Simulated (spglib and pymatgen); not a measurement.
# BaGaSi in P-6m2

Space group P-6m2 (No. 187); a = b = 4.2378 Å, c = 5.1821 Å, α = β = 90.00°, γ = 120.00°

| atom | site | symmetry | x | y | z |
|---|---|---|---|---|---|
| Ba | 1a | -6m2 | 0.0000 | 0.0000 | 0.0000 |
| Ga | 1d | -6m2 | 0.3333 | 0.6667 | 0.5000 |
| Si | 1f | -6m2 | 0.6667 | 0.3333 | 0.5000 |

All Si atoms are moved by 0.15 Å along [001], the rest is kept.

Give the symmetry of the changed crystal and its independent sites.

Trigonal, point group 3m (order 6, from 12), Pearson symbol hP3. (No energy is implied.) Sites in one of the equivalent settings:

Space group P3m1 (No. 156); a = 4.238 Å, b = 4.238 Å, c = 5.182 Å, α = 90.00°, β = 90.00°, γ = 120.00°

```csv
atom,site,symmetry,x,y,z
Ba,1a,3m.,0.0000,0.0000,0.0000
Ga,1b,3m.,0.3333,0.6667,0.5000
Si,1c,3m.,0.6667,0.3333,0.5289
```

Structure: Materials Project mp-1227940, relaxed with DFT. Analysis: spglib and pymatgen, 0.01 Å.
